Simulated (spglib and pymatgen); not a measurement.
Space group P6₃/mmc (No. 194); a = b = 5.089 Å, c = 7.026 Å, α = β = 90.00°, γ = 120.00°

```json
[
 {"atom": "Ce", "site": "2a", "symmetry": "-3m.", "x": "0.0000", "y": "0.0000", "z": "0.0000"},
 {"atom": "Tl", "site": "2c", "symmetry": "-6m2", "x": "0.3333", "y": "0.6667", "z": "0.2500"},
 {"atom": "Cd", "site": "2d", "symmetry": "-6m2", "x": "0.6667", "y": "0.3333", "z": "0.2500"}
]
```

The cell is strained by -2 % along [010]; perpendicular directions and fractional coordinates are kept.

Q: Which space group has the crystal after this change?

A: Orthorhombic, point group mmm (order 8, from 24), Pearson symbol oS12. (No energy is implied.) Sites in one of the equivalent settings:

Space group Cmcm (No. 63); a = 4.988 Å, b = 8.815 Å, c = 7.026 Å, α = β = γ = 90.00°

| atom | site | symmetry | x | y | z |
|---|---|---|---|---|---|
| Ce | 4a | 2/m.. | 0.0000 | 0.0000 | 0.0000 |
| Tl | 4c | m2m | 0.0000 | 0.6667 | 0.2500 |
| Cd | 4c | m2m | 0.0000 | 0.3333 | 0.2500 |

Structure: Materials Project mp-1018668, relaxed with DFT. By spglib and pymatgen, symprec 0.01 Å.
